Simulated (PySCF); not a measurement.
Gas-phase reaction: 2 WF₄NH + 2 F₂ = 2 WF₆ + N₂H₂

Method: PySCF energies (xtb for GFN2) plus ideal-gas RRHO corrections (1 bar). † marks an energy on the PBE0/def2-TZVP geometry and frequencies; other levels use their own. MP2 and CCSD(T) freeze the core. All species are closed-shell singlets. W: scalar-relativistic def2 core potential, no spin-orbit coupling. WF₄NH: computed as isolated molecules; such fragments, hydroxides, amides, oligomers or adducts are transient or little studied in the gas. MP2 isn't extrapolated to the basis-set limit. CCSD(T) isn't extrapolated to the basis-set limit. Warning, large T1 diagnostic: WF₆ (CCSD(T)/def2-SVP†).

```tsv
level	ΔH°(298 K), kJ
BLYP/def2-TZVP†	-1004
CCSD(T)/def2-SVP†	(withheld)
GFN2-xTB	(withheld)
M06-2X/def2-TZVP†	-1006
MP2/def2-SVP†	-984
MP2/def2-TZVPP†	(withheld)
PBE/def2-TZVP†	(withheld)
PBE0/def2-QZVP†	-1034
PBE0/def2-TZVP	-1019
r2SCAN/def2-TZVP†	-1067
ωB97X-V/def2-TZVP†	-1043
```

Question: What belongs in the gaps?

Answer: 
- CCSD(T)/def2-SVP†, ΔH°(298 K), kJ: -985
- GFN2-xTB, ΔH°(298 K), kJ: -1434
- MP2/def2-TZVPP†, ΔH°(298 K), kJ: -982
- PBE/def2-TZVP†, ΔH°(298 K), kJ: -1009
